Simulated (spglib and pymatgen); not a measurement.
Simulated powder pattern, Co Kα, λ = 1.79026 Å (kinematic, ideal powder, no thermal factors, no anomalous dispersion; the 14 strongest lines at most, above 1 %, up to 2θ = 90°):

| 2θ (°) | I/Imax (%) |
|---|---|
| 30.80 | 100 |
| 35.71 | 56 |
| 51.40 | 59 |
| 61.13 | 77 |
| 64.16 | 16 |
| 75.65 | 3.5 |
| 83.87 | 16 |
| 86.57 | 17 |

**Question.** Which structure gives this pattern?
A. Fe3Ge, Pm-3m (No. 221), a = b = c = 3.6605 Å, α = β = γ = 90.00°
B. BeSe, F-43m (No. 216), a = b = c = 5.1679 Å, α = β = γ = 90.00°
C. Be5Fe, F-43m (No. 216), a = b = c = 5.8386 Å, α = β = γ = 90.00°
D. Be2Fe, P6₃/mmc (No. 194), a = b = 4.1883 Å, c = 6.7993 Å, α = β = 90.00°, γ = 120.00°

**Answer.** C, Be5Fe, F-43m (No. 216), a = b = c = 5.8386 Å, α = β = γ = 90.00°

Other candidates: BeSe, DFT-relaxed, Materials Project mp-1541; Fe3Ge, DFT-relaxed, Materials Project mp-20344; Be2Fe, DFT-relaxed, Materials Project mp-2225.

The structure is the DFT-relaxed one (GGA, GGA+U or r2SCAN) of Materials Project entry mp-1025010. By spglib and pymatgen, symprec 0.01 Å.
